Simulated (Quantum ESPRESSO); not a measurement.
## MnZn: orders under uniaxial strain

Aim: follow moments and order energies of MnZn with uniaxial strain.

Calculated with Quantum ESPRESSO 7.5; PBE; plane waves with GBRV 1.5 PBE potentials, no spin-orbit coupling.

## Step 1: Starting point

Symmetry: Pm-3m, No. 221, cubic system. Conventional cell: a = 3.070 Å, b = 3.070 Å, c = 3.070 Å, α = 90.00°, β = 90.00°, γ = 90.00°. Nearest to Mn lie 8 Zn at 2.66 Å. Nearest to Zn lie 8 Mn at 2.66 Å. Farther neighbours are not listed.

The cell comes from the Crystallography Open Database.

## Step 2: Factor along z 0.94, ferro +

Lengths along Cartesian z scale by the factor. Atoms keep their fractional places. Seeded atoms are those given a starting moment.

Contents of pw.in:

```
&CONTROL
  calculation = 'scf'
  prefix = 'pwscf'
  outdir = './tmp'
  pseudo_dir = './pseudo'
  disk_io = 'nowf'
  tprnfor = .true.
  tstress = .true.
/
&SYSTEM
  ibrav = 0
  nat = 2
  ntyp = 2
  ecutwfc = 40
  ecutrho = 280
  nbnd = 26
  occupations = 'smearing'
  smearing = 'fd'
  degauss = 0.00734986
  nspin = 2
  starting_magnetization(1) = 0.2333
  starting_magnetization(2) = 0
/
&ELECTRONS
  conv_thr = 4d-09
  electron_maxstep = 150
  mixing_beta = 0.3
/
ATOMIC_SPECIES
Mn     54.9380 mn_pbe_v1.5.uspp.F.UPF
Zn     65.3800 zn_pbe_v1.uspp.F.UPF
CELL_PARAMETERS bohr
   5.8014592026    0.0000000000    0.0000000000
   0.0000000000    5.8014592026    0.0000000000
   0.0000000000    0.0000000000    5.4533716504
ATOMIC_POSITIONS crystal
Mn      0.0000000000    0.0000000000    0.0000000000
Zn      0.5000000000    0.5000000000    0.5000000000
K_POINTS automatic
10 10 10 0 0 0
```

Started as:

```sh
$ OMP_NUM_THREADS=1 mpirun -n 2 pw.x -nk 2 -in pw.in > pw.out
```

Log:

```text
Program PWSCF v.7.5 starts

     Message from routine setup:
     using ibrav=0 with symmetry is DISCOURAGED, use correct ibrav instead

     K-points division:     npool     =       2
     Subspace diagonalization in iterative solution of the eigenvalue problem:

     bravais-lattice index     =            0
     lattice parameter (alat)  =       5.8015  a.u.
     unit-cell volume          =     183.5437 (a.u.)^3
     number of atoms/cell      =            2
     number of atomic types    =            2
     number of electrons       =        35.00
     number of Kohn-Sham states=           26
     kinetic-energy cutoff     =      40.0000  Ry
     charge density cutoff     =     280.0000  Ry
     scf convergence threshold =      4.0E-09
     mixing beta               =       0.3000
     number of iterations used =            8  plain     mixing
     Exchange-correlation= SLA  PW   PBE  PBE
                           (   1   4   3   4   0   0   0)

     celldm(1)=   5.801459  celldm(2)=   0.000000  celldm(3)=   0.000000
     celldm(4)=   0.000000  celldm(5)=   0.000000  celldm(6)=   0.000000

     crystal axes: (cart. coord. in units of alat)
               a(1) = (   1.000000   0.000000   0.000000 )
               a(2) = (   0.000000   1.000000   0.000000 )
               a(3) = (   0.000000   0.000000   0.940000 )

     reciprocal axes: (cart. coord. in units 2 pi/alat)
               b(1) = (  1.000000  0.000000  0.000000 )
               b(2) = (  0.000000  1.000000  0.000000 )
               b(3) = (  0.000000  0.000000  1.063830 )

     PseudoPot. # 1 for Mn read from file:
     mn_pbe_v1.5.uspp.F.UPF
     Pseudo is Ultrasoft + core correction, Zval = 15.0

     PseudoPot. # 2 for Zn read from file:
     zn_pbe_v1.uspp.F.UPF
     Pseudo is Ultrasoft, Zval = 20.0

     atomic species   valence    mass     pseudopotential
     Mn               15.00    54.93800     Mn( 1.00)
     Zn               20.00    65.38000     Zn( 1.00)

     Starting magnetic structure
     atomic species   magnetization
     Mn              0.233
     Zn              0.000

     16 Sym. Ops., with inversion, found

   Cartesian axes

     site n.     atom                  positions (alat units)
         1        Mn     tau(   1) = (   0.0000000   0.0000000   0.0000000  )
         2        Zn     tau(   2) = (   0.5000000   0.5000000   0.4700000  )

     number of k points=   126  Fermi-Dirac smearing, width (Ry)=  0.0073

     Number of k-points >= 100: set verbosity='high' to print them.

     Dense  grid:    14553 G-vectors     FFT dimensions: (  32,  32,  30)

     Smooth grid:     6225 G-vectors     FFT dimensions: (  24,  24,  24)

     Check: negative core charge=   -0.000048
     Generating pointlists ...
     new r_m :   0.3502 (alat units)  2.0319 (a.u.) for type    1
     new r_m :   0.3502 (alat units)  2.0319 (a.u.) for type    2

     Initial potential from superposition of free atoms

     starting charge      34.4998, renormalised to      35.0000
     Starting wfcs are   26 randomized atomic wfcs

     Self-consistent Calculation

     iteration #  1     ecut=    40.00 Ry     beta= 0.30
     Davidson diagonalization with overlap
     ethr =  1.00E-02,  avg # of iterations =  3.7

     total energy              =    -671.96627755 Ry
     estimated scf accuracy    <       2.44461019 Ry

     total magnetization       =     3.06 Bohr mag/cell
     absolute magnetization    =     3.21 Bohr mag/cell

     iteration #  2     ecut=    40.00 Ry     beta= 0.30
     Davidson diagonalization with overlap
     ethr =  6.98E-03,  avg # of iterations =  2.1

     total energy              =    -672.64173915 Ry
     estimated scf accuracy    <       0.82542287 Ry

     total magnetization       =     2.97 Bohr mag/cell
     absolute magnetization    =     3.13 Bohr mag/cell

     [... further iterations left out ...]

     iteration # 13     ecut=    40.00 Ry     beta= 0.30
     Davidson diagonalization with overlap
     ethr =  3.06E-10,  avg # of iterations =  2.0

     total energy              =    -672.75201890 Ry
     estimated scf accuracy    <          6.3E-09 Ry

     total magnetization       =     3.02 Bohr mag/cell
     absolute magnetization    =     3.33 Bohr mag/cell

     iteration # 14     ecut=    40.00 Ry     beta= 0.30
     Davidson diagonalization with overlap
     ethr =  1.80E-11,  avg # of iterations =  1.7

     Magnetic moment per site  (integrated on atomic sphere of radius R)
     atom   1 (R=0.350)  charge= 13.4334  magn=  3.0309
     atom   2 (R=0.350)  charge= 18.7295  magn= -0.0563

     End of self-consistent calculation

     Number of k-points >= 100: set verbosity='high' to print the bands.

     the Fermi energy is    15.3776 ev

!    total energy              =    -672.75201891 Ry
     estimated scf accuracy    <          4.2E-10 Ry
     smearing contrib. (-TS)   =      -0.00278217 Ry
     internal energy E=F+TS    =    -672.74923674 Ry

     The total energy is F=E-TS. E is the sum of the following terms:
     one-electron contribution =    -446.74166721 Ry
     hartree contribution      =     239.49258743 Ry
     xc contribution           =     -68.84985159 Ry
     ewald contribution        =    -396.65030537 Ry

     total magnetization       =     3.02 Bohr mag/cell
     absolute magnetization    =     3.33 Bohr mag/cell

     convergence has been achieved in  14 iterations

     Forces acting on atoms (cartesian axes, Ry/au):

     atom    1 type  1   force =     0.00000000    0.00000000    0.00000000
     atom    2 type  2   force =     0.00000000    0.00000000    0.00000000

     Total force =     0.000000     Total SCF correction =     0.000000

     Computing stress (Cartesian axis) and pressure

          total   stress  (Ry/bohr**3)                   (kbar)     P=       -1.16
  -0.00002739   0.00000000   0.00000000           -4.03        0.00        0.00
   0.00000000  -0.00002739   0.00000000            0.00       -4.03        0.00
   0.00000000   0.00000000   0.00003111            0.00        0.00        4.58

=------------------------------------------------------------------------------=
   JOB DONE.
=------------------------------------------------------------------------------=
```

Elapsed: 49 s, on 2 MPI ranks of Arm Neoverse V1, shared host; peak memory 0.23 GiB.

Spin moment in the atom's sphere by atom:

```csv
atom,spin moment in the atom's sphere (μB)
Mn1,3.03
Zn2,-0.06
```

This step gave:

```
smearing term TS       : 0.03785 eV
pressure               : -0.1161 GPa
magnetization          : 3.022 μB
absolute magnetization : 3.329 μB
final state            : ferromagnetic
```

## Step 3: Factor along z 0.94, antiferro q=(0,1/2,1/2) +-

The wavevector q is in fractions of the reciprocal vectors of the crystal's primitive cell, as the cells of these inputs are built from it; moments change sign between cells as cos(2π q·R).

Contents of pw.in:

```
&CONTROL
  calculation = 'scf'
  prefix = 'pwscf'
  outdir = './tmp'
  pseudo_dir = './pseudo'
  disk_io = 'nowf'
  tprnfor = .true.
  tstress = .true.
/
&SYSTEM
  ibrav = 0
  nat = 4
  ntyp = 3
  ecutwfc = 40
  ecutrho = 280
  nbnd = 45
  occupations = 'smearing'
  smearing = 'fd'
  degauss = 0.00734986
  nspin = 2
  starting_magnetization(1) = 0.2333
  starting_magnetization(2) = -0.2333
  starting_magnetization(3) = 0
/
&ELECTRONS
  conv_thr = 8d-09
  electron_maxstep = 150
  mixing_beta = 0.3
/
ATOMIC_SPECIES
Mn1    54.9380 mn_pbe_v1.5.uspp.F.UPF
Mn2    54.9380 mn_pbe_v1.5.uspp.F.UPF
Zn     65.3800 zn_pbe_v1.uspp.F.UPF
CELL_PARAMETERS bohr
   5.8014592026    0.0000000000    0.0000000000
   0.0000000000   11.6029184052    0.0000000000
   0.0000000000    5.8014592026    5.4533716504
ATOMIC_POSITIONS crystal
Mn1     0.0000000000    0.0000000000    0.0000000000
Mn2     0.0000000000    0.5000000000    0.0000000000
Zn      0.5000000000    0.0000000000    0.5000000000
Zn      0.5000000000    0.5000000000    0.5000000000
K_POINTS automatic
10 5 10 0 0 0
```

Log:

```text
     [... lines left out ...]
Program PWSCF v.7.5 starts
     [... lines left out ...]
     number of atoms/cell      =            4
     [... lines left out ...]
     number of electrons       =        70.00
     number of Kohn-Sham states=           45
     kinetic-energy cutoff     =      40.0000  Ry
     charge density cutoff     =     280.0000  Ry
     scf convergence threshold =      8.0E-09
     [... lines left out ...]
      8 Sym. Ops., with inversion, found
     [... lines left out ...]
     number of k points=   108  Fermi-Dirac smearing, width (Ry)=  0.0073
     [... lines left out ...]
     iteration # 19     ecut=    40.00 Ry     beta= 0.30
     [... lines left out ...]
     Magnetic moment per site  (integrated on atomic sphere of radius R)
     atom   1 (R=0.350)  charge= 13.4190  magn=  3.1505
     atom   2 (R=0.350)  charge= 13.4190  magn= -3.1505
     atom   3 (R=0.350)  charge= 18.7348  magn=  0.0000
     atom   4 (R=0.350)  charge= 18.7348  magn= -0.0000
     [... lines left out ...]
     the Fermi energy is    15.4040 ev
!    total energy              =   -1345.47632008 Ry
     estimated scf accuracy    <          6.2E-09 Ry
     smearing contrib. (-TS)   =      -0.00939472 Ry
     [... lines left out ...]
     total magnetization       =    -0.00 Bohr mag/cell
     absolute magnetization    =     6.80 Bohr mag/cell
     convergence has been achieved in  19 iterations
     [... lines left out ...]
     Total force =     0.000000     Total SCF correction =     0.000000
     [... lines left out ...]
          total   stress  (Ry/bohr**3)                   (kbar)     P=       27.01
     [... lines left out ...]
```

Elapsed: 4.9 min, on 2 MPI ranks; peak memory 0.46 GiB.

Spin moment in the atom's sphere by atom:

```csv
atom,spin moment in the atom's sphere (μB)
Mn1,3.15
Mn2,-3.15
Zn3,0.00
Zn4,0.00
```

Read from the output:

```
smearing term TS       : 0.1278 eV
pressure               : 2.701 GPa
magnetization          : 0 μB
absolute magnetization : 6.798 μB
final state            : antiferromagnetic
```

## Step 4: Factor along z 0.94, no spin polarisation

Contents of pw.in:

```
&CONTROL
  calculation = 'scf'
  prefix = 'pwscf'
  outdir = './tmp'
  pseudo_dir = './pseudo'
  disk_io = 'nowf'
  tprnfor = .true.
  tstress = .true.
/
&SYSTEM
  ibrav = 0
  nat = 2
  ntyp = 2
  ecutwfc = 40
  ecutrho = 280
  nbnd = 25
  occupations = 'smearing'
  smearing = 'fd'
  degauss = 0.00734986
/
&ELECTRONS
  conv_thr = 4d-09
  electron_maxstep = 150
  mixing_beta = 0.3
/
ATOMIC_SPECIES
Mn     54.9380 mn_pbe_v1.5.uspp.F.UPF
Zn     65.3800 zn_pbe_v1.uspp.F.UPF
CELL_PARAMETERS bohr
   5.8014592026    0.0000000000    0.0000000000
   0.0000000000    5.8014592026    0.0000000000
   0.0000000000    0.0000000000    5.4533716504
ATOMIC_POSITIONS crystal
Mn      0.0000000000    0.0000000000    0.0000000000
Zn      0.5000000000    0.5000000000    0.5000000000
K_POINTS automatic
10 10 10 0 0 0
```

Log:

```text
     [... lines left out ...]
Program PWSCF v.7.5 starts
     [... lines left out ...]
     number of atoms/cell      =            2
     [... lines left out ...]
     number of electrons       =        35.00
     number of Kohn-Sham states=           25
     kinetic-energy cutoff     =      40.0000  Ry
     charge density cutoff     =     280.0000  Ry
     scf convergence threshold =      4.0E-09
     [... lines left out ...]
     16 Sym. Ops., with inversion, found
     [... lines left out ...]
     number of k points=   126  Fermi-Dirac smearing, width (Ry)=  0.0073
     [... lines left out ...]
     iteration # 11     ecut=    40.00 Ry     beta= 0.30
     [... lines left out ...]
     the Fermi energy is    14.9540 ev
!    total energy              =    -672.69211771 Ry
     estimated scf accuracy    <          3.5E-09 Ry
     smearing contrib. (-TS)   =      -0.01135117 Ry
     [... lines left out ...]
     convergence has been achieved in  11 iterations
     [... lines left out ...]
     Total force =     0.000000     Total SCF correction =     0.000000
     [... lines left out ...]
          total   stress  (Ry/bohr**3)                   (kbar)     P=     -127.18
     [... lines left out ...]
```

Elapsed: 20 s, on 2 MPI ranks; peak memory 0.18 GiB; 39 s of CPU time.

Numbers from this step:

- smearing term TS: 0.1544 eV
- pressure: -12.72 GPa
- final state: non-magnetic (no spin polarisation)

## Step 5: Factor along z 1.06, ferro +

Changes to pw.in since step 4:

```diff
@@ -15,3 +15,3 @@
   ecutrho = 280
-  nbnd = 25
+  nbnd = 26
   occupations = 'smearing'
@@ -19,2 +19,5 @@
   degauss = 0.00734986
+  nspin = 2
+  starting_magnetization(1) = 0.2333
+  starting_magnetization(2) = 0
 /
@@ -31,3 +34,3 @@
    0.0000000000    5.8014592026    0.0000000000
-   0.0000000000    0.0000000000    5.4533716504
+   0.0000000000    0.0000000000    6.1495467548
 ATOMIC_POSITIONS crystal
```

Log:

```text
     [... lines left out ...]
Program PWSCF v.7.5 starts
     [... lines left out ...]
     number of atoms/cell      =            2
     [... lines left out ...]
     number of electrons       =        35.00
     number of Kohn-Sham states=           26
     kinetic-energy cutoff     =      40.0000  Ry
     charge density cutoff     =     280.0000  Ry
     scf convergence threshold =      4.0E-09
     [... lines left out ...]
     16 Sym. Ops., with inversion, found
     [... lines left out ...]
     number of k points=   126  Fermi-Dirac smearing, width (Ry)=  0.0073
     [... lines left out ...]
     iteration # 15     ecut=    40.00 Ry     beta= 0.30
     [... lines left out ...]
     Magnetic moment per site  (integrated on atomic sphere of radius R)
     atom   1 (R=0.365)  charge= 13.5057  magn=  3.5039
     atom   2 (R=0.365)  charge= 18.8263  magn= -0.0773
     [... lines left out ...]
     the Fermi energy is    13.4068 ev
!    total energy              =    -672.74517574 Ry
     estimated scf accuracy    <          5.9E-10 Ry
     smearing contrib. (-TS)   =      -0.00396186 Ry
     [... lines left out ...]
     total magnetization       =     3.49 Bohr mag/cell
     absolute magnetization    =     3.83 Bohr mag/cell
     convergence has been achieved in  15 iterations
     [... lines left out ...]
     Total force =     0.000000     Total SCF correction =     0.000000
     [... lines left out ...]
          total   stress  (Ry/bohr**3)                   (kbar)     P=      -73.57
     [... lines left out ...]
```

The job ended after 57 s (2 MPI ranks; peak memory 0.25 GiB; 1.9 min of CPU time).

Read from the output:

```
smearing term TS       : 0.05390 eV
pressure               : -7.357 GPa
magnetization          : 3.487 μB
absolute magnetization : 3.833 μB
final state            : ferromagnetic
largest moment         : 3.504 μB
```

## Step 6: An input with a fault

One input was spoiled on purpose, to see how the program answers.

Changes to pw.in since step 5:

```diff
@@ -20,2 +20,3 @@
   nspin = 2
+  noncolin = .true.
   starting_magnetization(1) = 0.2333
@@ -25,3 +26,3 @@
   conv_thr = 4d-09
-  electron_maxstep = 150
+  electron_maxstep = 50
   mixing_beta = 0.3
@@ -31,6 +32,6 @@
 Zn     65.3800 zn_pbe_v1.uspp.F.UPF
-CELL_PARAMETERS bohr
-   5.8014592026    0.0000000000    0.0000000000
-   0.0000000000    5.8014592026    0.0000000000
-   0.0000000000    0.0000000000    6.1495467548
+CELL_PARAMETERS angstrom
+   3.0700000000    0.0000000000    0.0000000000
+   0.0000000000    3.0700000000    0.0000000000
+   0.0000000000    0.0000000000    3.0700000000
 ATOMIC_POSITIONS crystal
```

Log:

```text
     [... lines left out ...]
Program PWSCF v.7.5 starts
     Error in routine iosys (1):
     noncolin .and. nspin==2 are conflicting flags
 %%%%%%%%%%%%%%%%%%%%%%%%%%%%%%%%%%%%%%%%%%%%%%%%%%%%%%%%%%%%%%%%%%%%%%%%%%%%%%
     stopping ...
```

Run time: 0.74 s. Hardware: 2 MPI ranks; peak memory 0.05 GiB.

The run ended with an error.

The program's message: “iosys (1): noncolin .and. nspin==2 are conflicting flags”

The fault put into the input: nspin and noncolin together.

## Step 7: Trends

The runs not shown differ from these in the moved quantity alone.

States, by row:

```
c axis        ferro +  antiferro q=(0,1/2,1/2) +-  no spin polarisation
  0.94  ferromagnetic           antiferromagnetic          non-magnetic
  0.97  ferromagnetic           antiferromagnetic          non-magnetic
     1  ferromagnetic           antiferromagnetic          non-magnetic
  1.03  ferromagnetic           antiferromagnetic          non-magnetic
  1.06  ferromagnetic           antiferromagnetic          non-magnetic
```

The largest site moment by c axis:

```csv
c axis (factor),ferro + (μB),"antiferro q=(0,1/2,1/2) +- (μB)"
0.9400,3.03,3.15
0.9700,3.13,3.27
1.0000,3.27,3.37
1.0300,3.40,3.46
1.0600,3.50,3.54
```

Table of energy less that of the parallel start by c axis; values in meV a seeded atom:

```
c axis (factor)  antiferro q=(0,1/2,1/2) +-  no spin polarisation
         0.9400                         189                   815
         0.9700                         173                   890
         1.0000                         158                   962
         1.0300                         147                  1034
         1.0600                         137                  1105
```

Table of energy over the lowest by c axis; values in meV an atom:

```csv
c axis (factor),ferro +,"antiferro q=(0,1/2,1/2) +-",no spin polarisation
0.9400,0,94.3,407
0.9700,3.81,90.1,449
1.0000,14.3,93.1,495
1.0300,28.5,102,546
1.0600,46.6,115,599
```

## Step 8: What came out

```
moment, parallel start       : 3.03 to 3.50 μB
states met from these starts : antiferromagnetic and ferromagnetic
```

**Reading.** The moment of the parallel start goes from 3.03 μB at 0.94 to 3.50 μB at 1.06. The net moment of the cell goes from 3.02 to 3.49 μB. The radius of the spheres follows the nearest distance, so part of the change of the site moments is the spheres'. The largest moment of the start antiferro q=(0,1/2,1/2) +- lies between 3.15 and 3.54 μB. The start antiferro q=(0,1/2,1/2) +- lies over the parallel one at every finished point, by 137 to 189 meV a seeded atom. Energies are free energies at an electronic temperature of 1160 K, which lowers moments and differences where the moments are itinerant.

[Logs and program files are shortened in this print: banners, set-up blocks, solver, clock and traceback lines can be left out without a mark of their own.]

[Logs are printed without paths, hosts, clocks, repeated set-up lines and the standing remarks that a program may print on its own settings, such as how far it seeks lower states.]

[Hosts, paths, dates, database ids (printed as entryN), source tags and the programs' standing remarks are cut or masked in the printed files.]

[Where a cell is said to come from a database of computed structures, the database is the Materials Project.]
